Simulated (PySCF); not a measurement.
Gas-phase reaction: BH₂ + N₂H₂ → HBNH + NH₂

Method: PySCF energies plus ideal-gas RRHO corrections (1 bar). † marks an energy on the PBE0/def2-TZVP geometry and frequencies. Open shells (unrestricted): BH₂ (multiplicity 2), NH₂ (multiplicity 2); the rest are closed-shell singlets. B3LYP is the form with VWN-RPA correlation. HBNH: computed as isolated molecules; such fragments, hydroxides, amides, oligomers or adducts are transient or little studied in the gas.

B3LYP/def2-TZVP† gives ΔH°(298 K) = -289 kJ.

Q: What do ωB97X-V/def2-TZVP†, PBE0/def2-SVP†, LDA/def2-TZVP† give?

A: ωB97X-V/def2-TZVP†: -276 kJ; PBE0/def2-SVP†: -279 kJ; LDA/def2-TZVP†: -285 kJ. For scale, ΔH°(298 K) is -289 kJ at this level, -290 kJ at ωB97M-V/def2-TZVP†, and runs from -291 to -242 kJ over the 20 levels computed.
